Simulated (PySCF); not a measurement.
Gas-phase reaction: 2 AgBr = 2 Ag + Br2

Method: PySCF energies plus ideal-gas RRHO corrections (1 bar). † marks an energy on the PBE0/def2-TZVP geometry and frequencies; other levels use their own. MP2 and CCSD(T) freeze the core. Open shells (unrestricted): Ag (multiplicity 2); the rest are closed-shell singlets. Ag: scalar-relativistic def2 core potential, no spin-orbit coupling. Br: all electrons, no relativistic terms. MP2 isn't extrapolated to the basis-set limit. CCSD(T) isn't extrapolated to the basis-set limit.

| level | ΔH°(298 K), kJ |
|---|---|
| CCSD(T)/def2-SVP† | 364 |
| CCSD(T)/def2-TZVPP† | 350 |
| MP2/def2-TZVPP† | ? |
| PBE0/def2-SVP† | ? |
| PBE0/def2-TZVP | ? |
| ωB97X-V/def2-TZVP† | 371 |

Task: Some entries are withheld; supply them.

Result: 
- MP2/def2-TZVPP†, ΔH°(298 K), kJ: 357
- PBE0/def2-SVP†, ΔH°(298 K), kJ: 346
- PBE0/def2-TZVP, ΔH°(298 K), kJ: 335
